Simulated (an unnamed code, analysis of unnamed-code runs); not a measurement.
# Does V_Cs go to the (101) surface of CsLiBr2?

Question: does neutral V_Cs prefer the (101) surface of CsLiBr2 or the inside, and by how much? The same defect is put at one site in each of several layers from the top towards the middle of one slab. Model: a cell of 48 host atoms with 1 Cs taken out.

Main program and level: unnamed code; plane-wave PAW DFT, PBE; a slab with vacuum, neutral defects.

In doubt: warnings of the run leave room for a lower electronic state (step 4), so energies may not be the lowest and differences between runs may mislead.

## Step 1: The structure

The cell holds 47 atoms: 11 Cs, 12 Li and 24 Br. Cell: a = 10.362 Å, b = 11.201 Å, c = 26.000 Å, α = 90.0°, β = 90.0°, γ = 90.0°. It derives from CsLiBr2 (space group P4/nmm), repeated 2×1×1. Vacuum lies along c. Nearest the centre at fractional (0.750, 0.653, 0.681): Br44 at 3.32 Å, Br45 at 3.64 Å, Br22 at 3.64 Å, Li35 at 3.83 Å, Br47 at 3.85 Å, Br43 at 3.88 Å, Br46 at 3.94 Å, Br23 at 3.94 Å.

Structure file:

```xyz
47
Lattice="10.3625 0.0000 0.0000 0.0000 11.2005 0.0000 0.0000 0.0000 26.0000" Properties=species:S:1:pos:R:3
Cs    2.5981    2.5348    8.1576
Cs    5.1829    9.4705    8.2973
Cs    2.5921    4.9632   13.1076
Cs    5.1815    0.6186   12.8949
Cs    2.5921    7.3142   17.6981
Cs    5.2004    3.0527   17.8343
Li    5.1821    5.8946    9.6743
Li    2.5876    6.1843    6.9797
Li    5.1797    8.1530   14.4042
Li    2.5908    8.6274   11.5871
Li    5.1779   10.6082   19.0174
Li    2.5916   10.8933   16.3328
Br    2.5937   10.8286   10.4679
Br    5.1870    1.0515    6.4899
Br    5.1788    5.9294    6.7964
Br    2.5866    6.7127    9.3882
Br    2.5926    1.8967   15.1977
Br    5.1829    3.6852   10.7982
Br    5.1862    7.7774   11.7893
Br    2.5950    8.9979   14.1973
Br    2.6105    4.5313   19.5020
Br    5.1839    5.9543   15.5268
Br    5.1780   10.0719   16.6133
Br    2.5845   -0.3392   19.2004
Cs    7.7751    2.5342    8.1589
Cs   10.3635    9.4705    8.2991
Cs    7.7750    4.9647   13.1030
Cs   10.3649    0.6193   12.8910
Cs   10.3784    3.0514   17.8396
Li   10.3620    5.8947    9.6729
Li    7.7734    6.1814    6.9741
Li   10.3648    8.1572   14.4117
Li    7.7733    8.6313   11.5899
Li   10.3572   10.6055   19.0122
Li    7.7715   10.8880   16.3187
Br    7.7717   10.8311   10.4691
Br   10.3675    1.0532    6.4945
Br   10.3637    5.9323    6.7863
Br    7.7763    6.7106    9.3808
Br    7.7777    1.8983   15.1960
Br   10.3658    3.6860   10.7974
Br   10.3580    7.7839   11.7974
Br    7.7672    9.0058   14.2030
Br    7.7892    4.5340   19.5061
Br   10.3629    5.9557   15.5290
Br   10.3644   10.0688   16.6055
Br    7.7711   -0.3424   19.1975
```

The cell's shortest repeat is 10.4 Å.

## Step 2: The clean slab

The slab is cut stoichiometric, symmetric and without a dipole, at the in-plane lattice of the database's bulk structure, and all its atoms relax. Miller indices refer to pymatgen's conventional standard cell, whose axes can be ordered otherwise than in the space-group symbol.

The input, slab/input.yaml:

```yaml
crystal:
  lattice:
    - [5.181237, 0.0, 0.0]
    - [0.0, 11.200503, 0.0]
    - [0.0, 0.0, 26.0]
  atoms:
    - { symbol: Cs, position: [0.5, 0.2456522, 0.3321636] }
    - { symbol: Cs, position: [1.0, 0.824294, 0.314487] }
    - { symbol: Cs, position: [0.5, 0.4596415, 0.5088383] }
    - { symbol: Cs, position: [1.0, 0.0382832, 0.4911617] }
    - { symbol: Cs, position: [0.5, 0.6736307, 0.685513] }
    - { symbol: Cs, position: [1.0, 0.2522725, 0.6678364] }
    - { symbol: Li, position: [1.0, 0.5236367, 0.3820669] }
    - { symbol: Li, position: [0.5, 0.5463095, 0.2645837] }
    - { symbol: Li, position: [1.0, 0.737626, 0.5587416] }
    - { symbol: Li, position: [0.5, 0.7602987, 0.4412584] }
    - { symbol: Li, position: [1.0, 0.9516152, 0.7354163] }
    - { symbol: Li, position: [0.5, 0.974288, 0.6179331] }
    - { symbol: Br, position: [0.5, 0.9580551, 0.3968079] }
    - { symbol: Br, position: [1.0, 0.1118912, 0.2498426] }
    - { symbol: Br, position: [1.0, 0.4814758, 0.2791566] }
    - { symbol: Br, position: [0.5, 0.5884704, 0.367494] }
    - { symbol: Br, position: [0.5, 0.1720443, 0.5734826] }
    - { symbol: Br, position: [1.0, 0.3258804, 0.4265174] }
    - { symbol: Br, position: [1.0, 0.6954651, 0.4558313] }
    - { symbol: Br, position: [0.5, 0.8024597, 0.5441687] }
    - { symbol: Br, position: [0.5, 0.3860336, 0.7501574] }
    - { symbol: Br, position: [1.0, 0.5398697, 0.6031921] }
    - { symbol: Br, position: [1.0, 0.9094543, 0.632506] }
    - { symbol: Br, position: [0.5, 0.0164489, 0.7208434] }
basis:
  ecutwfc: 420
  xc_grid: 2
hamiltonian:
  xc: pbe
kpoints:
  mp_grid: { grid: [2, 1, 1] }
scf:
  occupations: { method: fermi_dirac, width: 0.01 }
  max_iter: 100
relax:
  f_tol: 0.01
  max_steps: 100
  random_displacement: { amplitude: 0.03, seed: 1633 }
output:
  forces: true
  eigenvalues: true
```

On the command line:

```bash
dft run input.yaml --threads 4 --pin off --max-ram 18841MiB --backend cpu --events-out ev --progress --plain --runs-dir out
```

Numbers of over 12 decimals in the logs are rounded to 6 here.

The log of the run:

```text
[... repeated set-up lines and file paths are left out, and long positions are rounded to six places ...]
The last accepted step is kept in <dir> (removed where the run ends without a failure and the disk answers)
Engine: dft, aarch64-unknown-linux-gnu
Pseudopotentials: kind: paw
Pseudopotential: Cs, paw, valence charge 9, recommended cutoff 420 eV (normal), Cs.paw
Pseudopotential: Li, paw, valence charge 3, recommended cutoff 420 eV (normal), Li.paw
Pseudopotential: Br, paw, valence charge 7, recommended cutoff 420 eV (normal), Br.paw
Functional definition: PBE
  parameter kappa = 0.804
  parameter beta = 0.066725
  exchange = pbe_x(kappa = kappa, mu = beta*pi^2/3)
  correlation = pbe_c(beta = beta)
Crystal: 24 atoms, lattice volume = 1508.844 Å³
Basis set: ecut = 420 eV, 29519 PW (Γ), exchange–correlation on 72×150×360 points (8 copies of the dense FFT grid, shifted against one another)
Bands: 102, of which v1, the nominal top of the filled ones, is band 78 counted from 1 (77 counted from 0)
Symmetry: 1 space group operations
k-points: 2
Non-local potential: Cs, projectors of the file, l = 0: 3, l = 1: 2, l = 2: 2, l = 3: 2
Non-local potential: Li, projectors of the file, l = 0: 3, l = 1: 2, l = 2: 1
Non-local potential: Br, projectors of the file, l = 0: 2, l = 1: 2, l = 2: 2
PAW form: soft (Blöchl's): semilocal exchange-correlation on the pseudo side does not see the compensation charge
PAW one-centre angular grid: Cs, 194 points (default); XC on 64 Gauss nodes
PAW one-centre angular grid: Li, 110 points (default); XC on 64 Gauss nodes
PAW one-centre angular grid: Br, 110 points (default); XC on 64 Gauss nodes
Initial density: superposition of atomic densities (neutral atoms: chi_scale 0, normalization atom), corrected by the library's trained network
Initial wavefunctions: pseudopotential atomic-orbital guess
Functional: x = pbe(κ = 0.804, μ = 0.219515), c = pbe(β = 0.066725)
SCF iter   1: F=—  HF=-68688.131025 eV  |F-HF|=—  |Δ(HF+E_count)|=         —  Δρ=7.62e-4  dr2=4.48e-2  ethr=1.77e-3  ⟨swp⟩=12.0  Hψ=1161  notcnv=0  defer=15
preconditioner: auto → Resta (q_TF=auto, 1.869 Å⁻¹)  ε∞=2.2  [insulator: Δε(μ)=2.458 eV  Ē_g=9.691 eV  σ=0.010 eV  W_gap=1.00  n_scr=178 (ndim 8)  ℏωp=10.5 eV  f_vac=0.442  D(μ)=0.00/eV (n_scr^D=0)  ε∞_Penn≈2.2  vacuum switching on, ρ_ref=6.8e-3 e/Å³]
SCF iter   2: F=—  HF=-68688.129141 eV  |F-HF|=—  |Δ(HF+E_count)|=   1.88e-3  Δρ=3.51e-4  dr2=4.67e-3  ethr=2.87e-5  ⟨swp⟩=3.5  Hψ=389  notcnv=0  defer=35
SCF iter   3: F=—  HF=-68688.130469 eV  |F-HF|=—  |Δ(HF+E_count)|=   1.33e-3  Δρ=1.49e-4  dr2=7.87e-4  ethr=2.99e-6  ⟨swp⟩=3.5  Hψ=320  notcnv=0  defer=35
[...]
E_band       = -1699.533161
  E_kinetic    = 2590.300436
  E_local      = -38998.861082  (includes V_loc(G=0)·N_el)
  E_nonlocal   = 824.128913
  E_hartree    = 18159.341008
  E_xc         = -4292.236560
  E_vxc        = -2094.243553  (∫ρ·V_xc dr)
  E_paw        = -57485.452222  (= ΣΔE_a)
  E_vpaw       = -339.541048  (= ΣTr[D̂ρ^β])
  E_aug_tail   = 0.000081  (compensation charges beyond the density's cutoff)
  E_ewald      = 10513.745106
  E_smearing   = -0.000000  (= −TS)
  E_closure    = -0.000000  (closes the sum)
  Σ components = -68689.034320   (vs F -68689.034320, Δ=0.00e0)
--- Forces (eV/Å), atoms counted from 1 ---
  atom   1  Cs     0.00014964     0.00198896     0.00148186
  atom   2  Cs    -0.00004568     0.00436152     0.00097203
  atom   3  Cs     0.00006626     0.00197561    -0.00215209
  atom   4  Cs     0.00019709    -0.00161123     0.00195785
  atom   5  Cs     0.00001427    -0.00406755    -0.00102823
  atom   6  Cs    -0.00022581    -0.00200909    -0.00135513
  atom   7  Li     0.00002034    -0.00019596    -0.00170233
  atom   8  Li    -0.00003051    -0.00058344     0.00151900
[...]
atom  21  Br    -0.00033788    -0.00050332     0.00101564
  atom  22  Br     0.00001839     0.00250540    -0.00059432
  atom  23  Br    -0.00043101     0.00263385     0.00075553
  atom  24  Br     0.00027763    -0.00126814     0.00043044
  max |Σ_I F_I| component: 5.28e-6 eV/Å
--- Band table (eV) ---
  k-point 0: bands = ["-47.5394", "-47.5382", "-46.7172", "-46.7168", [... 94 left out ...] "4.5796", "4.5809", "4.7301", "4.7373"]
  k-point 1: bands = ["-47.5394", "-47.5382", "-46.7172", "-46.7168", [... 94 left out ...] "5.0718", "5.0729", "5.2627", "5.2631"]
--- Relaxed structure (9 steps of the walk, 9 accepted, 0 SCFs on fresh bases) ---
  F+E_penalty+E_count = -68689.03431977 eV   max|allowed force component| = 4.361e-3 eV/Å
  atoms:
    - { symbol: Cs, position: [0.500217, 0.225891, 0.313850] }
    - { symbol: Cs, position: [1.000391, 0.844950, 0.318964] }
    - { symbol: Cs, position: [0.500370, 0.442975, 0.504354] }
    - { symbol: Cs, position: [1.000409, 0.055612, 0.495471] }
    - { symbol: Cs, position: [0.500326, 0.653670, 0.680849] }
    - { symbol: Cs, position: [1.001474, 0.272727, 0.685960] }
    - { symbol: Li, position: [1.000387, 0.526655, 0.372564] }
    - { symbol: Li, position: [0.500340, 0.551267, 0.268604] }
    - { symbol: Li, position: [1.000323, 0.728563, 0.554368] }
    - { symbol: Li, position: [0.500332, 0.770061, 0.445436] }
    - { symbol: Li, position: [1.000124, 0.947338, 0.731229] }
    - { symbol: Li, position: [0.500428, 0.971947, 0.627229] }
    - { symbol: Br, position: [0.500376, 0.966599, 0.402370] }
    - { symbol: Br, position: [1.000215, 0.093603, 0.249686] }
    - { symbol: Br, position: [1.000332, 0.528751, 0.261401] }
    - { symbol: Br, position: [0.500450, 0.599633, 0.361087] }
    - { symbol: Br, position: [0.500593, 0.169421, 0.584389] }
    - { symbol: Br, position: [1.000364, 0.329223, 0.415443] }
    - { symbol: Br, position: [1.000335, 0.694378, 0.453799] }
    - { symbol: Br, position: [0.500305, 0.804277, 0.546006] }
    - { symbol: Br, position: [0.501554, 0.405023, 0.750122] }
    - { symbol: Br, position: [1.000373, 0.532053, 0.597434] }
    - { symbol: Br, position: [1.000340, 0.899040, 0.638740] }
    - { symbol: Br, position: [0.500165, -0.030217, 0.738426] }
[key lines of the parts left out:]
SCF converged after 5 iterations
Free energy (F): -68689.034320 eV
Fermi energy:    0.335657 eV
```

Run time: 51 s. Hardware: 4 threads of Arm Neoverse V2, shared host; peak memory 2 GiB.

Step by step:

```tsv
step	energy less that of the first step (eV)	largest force component (eV/Å)
1	0.0000	0.5480
2	-0.5218	0.3554
3	-0.8065	0.0965
4	-0.8570	0.0864
5	-0.8883	0.0677
6	-0.8984	0.0408
7	-0.9022	0.0258
8	-0.9034	0.0103
9	-0.9037	0.0044
```

The atoms that moved most (Å, from the sites as typed, ahead of the random displacement, the mean shift of all atoms taken out):

```tsv
atom	dx	dy	dz	length
Br24	-0.001	-0.527	0.460	0.699
Br15	-0.001	0.526	-0.459	0.698
Cs1	-0.001	-0.225	-0.474	0.525
Cs6	0.005	0.225	0.474	0.524
Br17	0.001	-0.033	0.286	0.288
Br18	0.000	0.034	-0.286	0.287
Cs5	-0.001	-0.227	-0.119	0.257
Cs2	0.000	0.227	0.119	0.257
```

The relaxed structure:

```xyz
24
Lattice="5.1812 0.0000 0.0000 0.0000 11.2005 0.0000 0.0000 0.0000 26.0000" Properties=species:S:1:pos:R:3
Cs    2.5917    2.5301    8.1601
Cs    5.1833    9.4639    8.2931
Cs    2.5925    4.9615   13.1132
Cs    5.1834    0.6229   12.8822
Cs    2.5923    7.3214   17.7021
Cs    5.1889    3.0547   17.8350
Li    5.1832    5.8988    9.6867
Li    2.5924    6.1745    6.9837
Li    5.1829    8.1603   14.4136
Li    2.5923    8.6251   11.5813
Li    5.1819   10.6107   19.0120
Li    2.5928   10.8863   16.3080
Br    2.5926   10.8264   10.4616
Br    5.1824    1.0484    6.4918
Br    5.1830    5.9223    6.7964
Br    2.5929    6.7162    9.3883
Br    2.5937    1.8976   15.1941
Br    5.1831    3.6875   10.8015
Br    5.1830    7.7774   11.7988
Br    2.5922    9.0083   14.1961
Br    2.5987    4.5365   19.5032
Br    5.1832    5.9593   15.5333
Br    5.1830   10.0697   16.6072
Br    2.5915   -0.3384   19.1991
```

With the common shift taken out, atoms move by up to 0.70 Å from the bulk-cut sites, and by up to 0.47 Å along the normal.

On a dense mesh the slab's energy differs by 1 meV an atom, so the sampling is kept; the layers are compared at one sampling, where most of this error should cancel, which was not tested.

## Step 3: Does the supercell reconstruct?

The clean supercell is relaxed from displaced atoms, since a reconstruction that only the larger cell allows would otherwise be counted to the defect.

The input, pristine.relax/input.yaml:

```yaml
crystal:
  lattice:
    - [10.362474, 0.0, 0.0]
    - [0.0, 11.200503, 0.0]
    - [0.0, 0.0, 26.0]
  atoms:
    - { symbol: Cs, position: [0.25010827, 0.22589065, 0.31384994] }
    - { symbol: Cs, position: [0.5001953, 0.84495043, 0.31896406] }
    - { symbol: Cs, position: [0.25018506, 0.44297473, 0.50435406] }
    - { symbol: Cs, position: [0.50020473, 0.05561185, 0.49547083] }
[... 38 atom lines left out ...]
    - { symbol: Br, position: [1.00016756, 0.69437812, 0.45379877] }
    - { symbol: Br, position: [0.75015253, 0.80427742, 0.54600553] }
    - { symbol: Br, position: [0.7507768, 0.40502325, 0.75012178] }
    - { symbol: Br, position: [1.00018656, 0.53205296, 0.59743424] }
    - { symbol: Br, position: [1.00017012, 0.89903978, 0.63874037] }
    - { symbol: Br, position: [0.75008241, -0.03021701, 0.73842642] }
basis:
  ecutwfc: 420
  xc_grid: 2
hamiltonian:
  xc: pbe
kpoints:
  mp_grid: { grid: [1, 1, 1] }
scf:
  occupations: { method: fermi_dirac, width: 0.01 }
  max_iter: 80
output:
  forces: true
relax:
  f_tol: 0.015
  max_steps: 80
  random_displacement: { amplitude: 0.05, seed: 1642 }
```

The log of the run:

```text
[...]
Crystal: 48 atoms, lattice volume = 3017.688 Å³
Basis set: ecut = 420 eV, 58989 PW (Γ), exchange–correlation on 144×150×360 points (8 copies of the dense FFT grid, shifted against one another)
Bands: 204, of which v1, the nominal top of the filled ones, is band 156 counted from 1 (155 counted from 0)
Symmetry: 1 space group operations
k-points: 1
[...]
SCF iter   1: F=—  HF=-137377.977535 eV  |F-HF|=—  |Δ(HF+E_count)|=         —  Δρ=6.85e-4  dr2=5.11e-2  ethr=1.77e-3  ⟨swp⟩=12.0  Hψ=1269  notcnv=0  defer=13
[...]
SCF iter   6: F=-137377.974709 eV  HF=-137377.974709 eV  |F-HF|=4.89e-9  |Δ(HF+E_count)|=   1.64e-6  Δρ=1.15e-6  dr2=7.65e-8  ethr=3.29e-10  ⟨swp⟩=2.0  Hψ=673  notcnv=0
SCF 1 converged in 6 iterations: F = -137377.974709 eV  dr2 = 7.65e-8
[...]
- { symbol: Br, position: [0.500374, 0.694407, 0.453169] }
    - { symbol: Br, position: [0.250318, 0.803375, 0.545786] }
[...]
- { symbol: Cs, position: [0.750215, 0.226292, 0.313537] }
    - { symbol: Cs, position: [0.999995, 0.845572, 0.318932] }
    - { symbol: Cs, position: [0.750202, 0.443291, 0.503698] }
    - { symbol: Cs, position: [1.000137, 0.055321, 0.495541] }
    - { symbol: Cs, position: [0.749932, 0.653079, 0.680443] }
    - { symbol: Cs, position: [1.001439, 0.272468, 0.685872] }
    - { symbol: Li, position: [0.999851, 0.526317, 0.371768] }
    - { symbol: Li, position: [0.750052, 0.551915, 0.267968] }
    - { symbol: Li, position: [1.000126, 0.728318, 0.554032] }
    - { symbol: Li, position: [0.750036, 0.770649, 0.445499] }
    - { symbol: Li, position: [0.999392, 0.946909, 0.730972] }
    - { symbol: Li, position: [0.749867, 0.972130, 0.627378] }
[...]
- { symbol: Br, position: [0.751578, 0.404833, 0.749971] }
    - { symbol: Br, position: [0.999940, 0.531766, 0.597003] }
    - { symbol: Br, position: [1.000084, 0.898991, 0.638408] }
    - { symbol: Br, position: [0.749829, -0.030537, 0.738101] }
[key lines of the parts left out:]
SCF converged after 5 iterations
Free energy (F): -137378.068705 eV
Fermi energy:    0.336349 eV
```

The job ended after 33 s (4 threads; peak memory 2.3 GiB; 2.1 min of CPU time).

Atoms end at most 0.03 Å from the small cell's positions, so the small cell's structure is at least a local minimum.

(Part 1 of 2 ends here.)

[Logs are printed without paths, hosts, clocks, repeated set-up lines and the standing remarks that a program may print on its own settings, such as how far it seeks lower states.]

[Hosts, paths, dates, database ids (printed as entryN), source tags and the programs' standing remarks are cut or masked in the printed files.]

[Maps of the electrostatic potential energy from the unnamed code leave out the sawtooth potential of an applied field or a dipole correction, so their vacuum need not be flat.]
